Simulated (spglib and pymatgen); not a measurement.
The cell below is in an arbitrary setting: basis, origin, orientation and order of atoms are not standard.

```
CELL_PARAMETERS angstrom
      4.30183    -1.14911    -6.75603
     -7.50612    -0.41590     4.98191
     -5.16481     1.86334    -1.25741
ATOMIC_POSITIONS crystal
  Pt 0.54975 0.93216 0.58225
  Pt 0.54975 0.34106 0.67335
  Pt 0.54975 0.93216 0.08225
  Pt 0.54975 0.34106 0.17335
  Pt 0.04975 0.13661 0.87780
  Si 0.04975 0.63661 0.37780
  Sn 0.04975 0.13661 0.37780
```

What is the symmetry of this crystal? Give space group, standard cell and sites.

Tetragonal, point group 4/mmm, Pearson symbol tP7; the primitive cell holds 7 atoms. Sites, in one of the equivalent choices of origin:

Space group P4/mmm (No. 123); a = b = 3.983 Å, c = 7.043 Å, α = β = γ = 90.00°

```json
[
 {"atom": "Si", "site": "1b", "symmetry": "4/mmm", "x": "0.0000", "y": "0.0000", "z": "0.5000"},
 {"atom": "Sn", "site": "1c", "symmetry": "4/mmm", "x": "0.5000", "y": "0.5000", "z": "0.0000"},
 {"atom": "Pt", "site": "4i", "symmetry": "2mm.", "x": "0.0000", "y": "0.5000", "z": "0.2955"},
 {"atom": "Pt", "site": "1a", "symmetry": "4/mmm", "x": "0.0000", "y": "0.0000", "z": "0.0000"}
]
```

Coordinates from mp-1025324 of the Materials Project (computed, not measured). Worked out with spglib and pymatgen to 0.01 Å.
